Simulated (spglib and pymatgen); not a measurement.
An unreduced description of a crystal follows.

```xyz
12
Lattice="-1.8542 6.1052 4.5913 -0.1152 -2.3794 -11.2005 -2.3255 -5.9492 -4.5815" Properties=species:S:1:pos:R:3 pbc="T T T"
Au    -2.3271    -1.6938   -10.2826
Au    -2.4582    -5.3851    -7.4705
Ce    -2.2365     0.4262    -5.3837
Ce    -2.3758    -3.3271    -5.0761
Ce    -0.2233    -1.5558    -7.7880
Ce    -2.2944    -1.3723    -1.4765
O     -2.3140    -1.5720    -6.6550
O     -2.4713    -5.5068   -11.0980
P     -2.0711     4.4851     0.5562
P     -2.1278     2.8699     2.0639
P     -2.1335     3.2379    -6.1968
P     -2.1805     1.7377    -2.3834
```

Problem. What is the symmetry of this crystal? Give space group, standard cell and sites.

Solution. Monoclinic, point group 2/m, Pearson symbol mS24; the primitive cell holds 12 atoms. Sites, in one of the equivalent choices of origin:

Space group C2/m (No. 12); a = 15.108 Å, b = 4.183 Å, c = 9.892 Å, α = γ = 90.00°, β = 130.72°

```csv
atom,site,symmetry,x,y,z
Ce,4i,m,0.1304,0.0000,0.3114
Ce,4i,m,0.1714,0.0000,0.7302
P,4i,m,0.4500,0.0000,0.5458
P,4i,m,0.1495,0.0000,0.0352
Au,4i,m,0.4129,0.0000,0.1251
O,4i,m,0.2749,0.0000,0.6269
```

The structure is the DFT-relaxed one (GGA, GGA+U or r2SCAN) of Materials Project entry mp-1103201. (spglib and pymatgen; tolerance 0.01 Å.)
